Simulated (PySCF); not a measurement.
Gas-phase reaction: SnCl2 + 2 CCl3 ⇌ SnCl4 + C2Cl4

Method: PySCF energies (xtb for GFN2) plus ideal-gas RRHO corrections (1 bar). † marks an energy on the PBE0/def2-TZVP geometry and frequencies; other levels use their own. MP2 freezes the core. Open shells (unrestricted): CCl3 (multiplicity 2); the rest are closed-shell singlets. GFN2 has no spin-polarisation term. B3LYP is the form with VWN-RPA correlation. Sn: scalar-relativistic def2 core potential, no spin-orbit coupling. MP2 isn't extrapolated to the basis-set limit.

| level | ΔH°(298 K), kJ |
|---|---|
| B3LYP/def2-TZVP† | … |
| BLYP/def2-TZVP† | -351 |
| GFN2-xTB | -303 |
| HF/def2-TZVP† | -357 |
| M06-2X/def2-TZVP† | … |
| MP2/def2-SVP† | … |
| PBE/def2-SVP | -394 |
| PBE/def2-TZVP† | -380 |
| PBE0/def2-TZVP | -402 |
| ωB97M-V/def2-TZVP† | … |

Q: Fill in the missing entries.

A: 
- B3LYP/def2-TZVP†, ΔH°(298 K), kJ: -378
- M06-2X/def2-TZVP†, ΔH°(298 K), kJ: -465
- MP2/def2-SVP†, ΔH°(298 K), kJ: -501
- ωB97M-V/def2-TZVP†, ΔH°(298 K), kJ: -442
